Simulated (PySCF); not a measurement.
Gas-phase reaction: SnHCl3 = SnCl2 + Cl + H

Computed with PySCF and rigid-rotor harmonic-oscillator thermochemistry at 1 bar. † marks an energy on the PBE0/def2-TZVP geometry and frequencies; other levels use their own. MP2 freezes the core. Open shells (unrestricted): Cl (multiplicity 2, electronic degeneracy 6), H (multiplicity 2); the rest are closed-shell singlets. Spin-orbit splitting is ignored; it lowers the true energy and changes the entropy of Cl. B3LYP is the form with VWN-RPA correlation. Sn: scalar-relativistic def2 core potential, no spin-orbit coupling. SnHCl3: computed as isolated molecules; such fragments, hydroxides, amides, oligomers or adducts are transient or little studied in the gas. MP2 isn't extrapolated to the basis-set limit; its ΔH°(298 K) is 455.3 kJ in def2-SVP and 465.2 kJ in def2-TZVPP. The harmonic model lacks anharmonicity and excited electronic states, which grow with temperature; levels with a mode under 35 cm⁻¹ are left out. Soft modes under 120 cm⁻¹ make the harmonic entropy rough for SnHCl3, SnCl2.

ΔH° and ΔS° at 298 K: B3LYP/def2-TZVP† 431 kJ, 243 J/K; M06-2X/def2-TZVP† 481 kJ, 243 J/K; MP2/def2-TZVPP† 465 kJ, 243 J/K; PBE/def2-SVP 445 kJ, 242 J/K; PBE/def2-TZVP† 446 kJ, 243 J/K; LDA/def2-TZVP† 534 kJ, 243 J/K.

Question: With the heat capacities included, give log10 K (1 bar) at 500, 1000, 1600, 2000, 2500 K from B3LYP/def2-TZVP†, M06-2X/def2-TZVP†, MP2/def2-TZVPP†, PBE/def2-SVP, PBE/def2-TZVP†, LDA/def2-TZVP†.

Answer: 
```json
[
 {"T (K)": "500", "B3LYP/def2-TZVP†": "-32.2", "M06-2X/def2-TZVP†": "-37.5", "MP2/def2-TZVPP†": "-35.8", "PBE/def2-SVP": "-33.8", "PBE/def2-TZVP†": "-33.9", "LDA/def2-TZVP†": "-43.1"},
 {"T (K)": "1000", "B3LYP/def2-TZVP†": "-9.7", "M06-2X/def2-TZVP†": "-12.3", "MP2/def2-TZVPP†": "-11.5", "PBE/def2-SVP": "-10.5", "PBE/def2-TZVP†": "-10.5", "LDA/def2-TZVP†": "-15.1"},
 {"T (K)": "1600", "B3LYP/def2-TZVP†": "-1.2", "M06-2X/def2-TZVP†": "-2.9", "MP2/def2-TZVPP†": "-2.4", "PBE/def2-SVP": "-1.8", "PBE/def2-TZVP†": "-1.7", "LDA/def2-TZVP†": "-4.6"},
 {"T (K)": "2000", "B3LYP/def2-TZVP†": "1.6", "M06-2X/def2-TZVP†": "0.2", "MP2/def2-TZVPP†": "0.7", "PBE/def2-SVP": "1.1", "PBE/def2-TZVP†": "1.2", "LDA/def2-TZVP†": "-1.1"},
 {"T (K)": "2500", "B3LYP/def2-TZVP†": "3.8", "M06-2X/def2-TZVP†": "2.7", "MP2/def2-TZVPP†": "3.1", "PBE/def2-SVP": "3.4", "PBE/def2-TZVP†": "3.5", "LDA/def2-TZVP†": "1.6"}
]
```
